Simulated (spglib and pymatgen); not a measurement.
This cell was written in a non-standard basis with a shifted origin.

```xyz
36
Lattice="0.0000 -15.0758 0.0000 0.0000 15.0758 7.5160 -7.3562 0.0000 0.0000" Properties=species:S:1:pos:R:3 pbc="T T T"
Ce    -4.1801    -3.8578     1.6458
Ce    -5.4819    -0.6528     2.8187
Ce    -0.4091     1.7461     3.9615
Ce    -2.9358     3.6802     5.4038
Ce    -6.7068    -5.7918     0.2035
Ce    -3.0288    -5.7918     4.3594
Ce    -2.9358    -0.1880     5.4038
Ce    -0.5020    -3.8578     2.9171
Ce    -1.8038   -10.9309     1.7442
Ce    -1.6340     6.8851     6.5767
Ce    -6.6139     3.6802     6.6751
Ce    -5.3121    -3.3930     5.5022
Ce    -6.6139    -0.1880     6.6751
Ce    -4.0872   -13.3297     0.6014
Ce    -1.6340    11.6829     6.5767
Ce    -4.1801    -7.7259     1.6458
Ce    -5.4819     4.1449     2.8187
Ce    -1.8038    -0.6528     1.7442
Ce    -0.5020    -7.7259     2.9171
Ce    -5.3121     6.8851     5.5022
Rh    -6.7733    -2.6172     0.6567
Rh    -3.0952    -2.6172     3.9062
Rh    -4.0207    -1.4286     0.1482
Rh    -5.6022    -5.7918     3.2438
Rh    -0.2990     9.2840     5.2192
Rh    -1.9242    -5.7918     1.3191
Rh    -6.8169     1.7461     1.4613
Rh    -5.1918     1.7461     5.0771
Rh    -4.0207   -10.1551     0.1482
Rh    -1.5137     1.7461     7.0018
Rh    -0.3426    -1.4286     4.4147
Rh    -3.9771     9.2840     6.8597
Rh    -3.0952     6.1093     3.9062
Rh    -0.3426     4.9207     4.4147
Rh    -6.7733    -8.9665     0.6567
Rh    -3.1388     1.7461     3.1017
```

**Question.** Determine the space group and list the independent atoms.

**Answer.** Orthorhombic, point group mmm, Pearson symbol oP36; the primitive cell holds 36 atoms. Sites, in one of the equivalent choices of origin:

Space group Pnma (No. 62); a = 7.3562 Å, b = 15.0758 Å, c = 7.5159 Å, α = β = γ = 90.00°

```json
[
 {"atom": "Ce", "site": "8d", "symmetry": "1", "x": "0.4885", "y": "0.0909", "z": "0.1785"},
 {"atom": "Ce", "site": "8d", "symmetry": "1", "x": "0.1654", "y": "0.6217", "z": "0.1654"},
 {"atom": "Ce", "site": "4c", "symmetry": ".m.", "x": "0.1781", "y": "0.2500", "z": "0.0265"},
 {"atom": "Rh", "site": "4c", "symmetry": ".m.", "x": "0.0279", "y": "0.2500", "z": "0.6220"},
 {"atom": "Rh", "site": "8d", "symmetry": "1", "x": "0.1871", "y": "0.0394", "z": "0.9662"},
 {"atom": "Rh", "site": "4c", "symmetry": ".m.", "x": "0.3070", "y": "0.2500", "z": "0.3591"}
]
```

The structure is the DFT-relaxed one (GGA, GGA+U or r2SCAN) of Materials Project entry mp-680602. Analysis: spglib and pymatgen, 0.01 Å.
